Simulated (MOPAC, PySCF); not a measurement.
CH$_{3}$ClGe, SMILES `[CH3][Ge][Cl]` (lower singlet), neutral singlet in the gas phase. This singlet lies 1.79 eV below the relaxed triplet at the level frozen-core CCSD(T)/cc-pVTZ // B3LYP-D3(BJ)/def2-TZVP (unnamed code).

Z-matrix (Å, degrees):
```
C
H 1 1.0911
H 1 1.0926 2 109.71
H 1 1.0936 2 109.35 3 -117.54
Ge 1 2.0011 2 111.34 4 -120.59
Cl 5 2.2231 1 96.20 2 -177.46
```
Charge 0, multiplicity 1.

All levels are single points at this geometry (B3LYP-D3(BJ)/def2-TZVP); Pople sets use spherical d functions. Orbital energies aren't observables, and empty levels follow the basis.

PM6 in MOPAC gives gap (eV) = 7.40.

Question: Estimate the gap (eV) from each of these levels: B3LYP-D3(BJ)/def2-TZVP in PySCF; BP86/6-31G* in PySCF; HF/6-31G* in PySCF; AM1 in MOPAC; PM3 in MOPAC.

Answer: 
```json
[
 {"level": "B3LYP-D3(BJ)/def2-TZVP in PySCF", "gap (eV)": "3.78"},
 {"level": "BP86/6-31G* in PySCF", "gap (eV)": "2.25"},
 {"level": "HF/6-31G* in PySCF", "gap (eV)": "9.58"},
 {"level": "AM1 in MOPAC", "gap (eV)": "7.01"},
 {"level": "PM3 in MOPAC", "gap (eV)": "8.24"}
]
```
